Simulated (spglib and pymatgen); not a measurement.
Space group Pbcm (No. 57); a = 6.234 Å, b = 7.100 Å, c = 11.126 Å, α = β = γ = 90.00°

```
atom  site  symmetry       x       y       z
----  ----  --------  ------  ------  ------
Sm      4c       2..  0.6122  0.2500  0.0000
Sm      4d       ..m  0.1119  0.0363  0.2500
Si      4c       2..  0.1135  0.2500  0.0000
Te      4d       ..m  0.4040  0.4165  0.2500
O       8e         1  0.2700  0.0747  0.0350
O       8e         1  0.0499  0.7674  0.1159
```

Task: List all atoms of the conventional cell.

Result: 32 atoms, in fractional coordinates:

```
atom       x       y       z
----  ------  ------  ------
Sm    0.3878  0.7500  0.0000
Sm    0.3878  0.7500  0.5000
Sm    0.6122  0.2500  0.0000
Sm    0.6122  0.2500  0.5000
Sm    0.1119  0.0363  0.2500
Sm    0.1119  0.4637  0.7500
Sm    0.8881  0.5363  0.2500
Sm    0.8881  0.9637  0.7500
Si    0.1135  0.2500  0.0000
Si    0.1135  0.2500  0.5000
Si    0.8865  0.7500  0.0000
Si    0.8865  0.7500  0.5000
Te    0.4040  0.0835  0.7500
Te    0.4040  0.4165  0.2500
Te    0.5960  0.5835  0.7500
Te    0.5960  0.9165  0.2500
O     0.2700  0.0747  0.0350
O     0.2700  0.0747  0.4650
O     0.2700  0.4253  0.5350
O     0.2700  0.4253  0.9650
O     0.7300  0.5747  0.0350
O     0.7300  0.5747  0.4650
O     0.7300  0.9253  0.5350
O     0.7300  0.9253  0.9650
O     0.0499  0.7326  0.6159
O     0.0499  0.7326  0.8841
O     0.0499  0.7674  0.1159
O     0.0499  0.7674  0.3841
O     0.9501  0.2326  0.6159
O     0.9501  0.2326  0.8841
O     0.9501  0.2674  0.1159
O     0.9501  0.2674  0.3841
```

The structure is the DFT-relaxed one (GGA, GGA+U or r2SCAN) of Materials Project entry mp-6055. Analysis: spglib and pymatgen, 0.01 Å.
